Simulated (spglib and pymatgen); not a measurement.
## KZnF₃ in Pm-3m

Space group Pm-3m (No. 221); a = b = c = 4.0474 Å, α = β = γ = 90.00°

| atom | site | symmetry | x | y | z |
|---|---|---|---|---|---|
| K | 1a | m-3m | 0.0000 | 0.0000 | 0.0000 |
| Zn | 1b | m-3m | 0.5000 | 0.5000 | 0.5000 |
| F | 3c | 4/mm.m | 0.0000 | 0.5000 | 0.5000 |

In the conventional cell, repeated periodically, the F atom at (0.0000, 0.5000, 0.5000) of the first cell is replaced by Sc; no atom relaxes.

Task: Which space group has the crystal after this change?

Result: Tetragonal, point group 4/mmm (order 16, from 48), Pearson symbol tP5. (No energy is implied.) Sites in one of the equivalent settings:

Space group P4/mmm (No. 123); a = b = c = 4.047 Å, α = β = γ = 90.00°

```tsv
atom	site	symmetry	x	y	z
K	1a	4/mmm	0.0000	0.0000	0.0000
Zn	1d	4/mmm	0.5000	0.5000	0.5000
Sc	1c	4/mmm	0.5000	0.5000	0.0000
F	2e	mmm.	0.0000	0.5000	0.5000
```

The structure is the DFT-relaxed one (GGA, GGA+U or r2SCAN) of Materials Project entry mp-5878. Worked out with spglib and pymatgen to 0.01 Å.
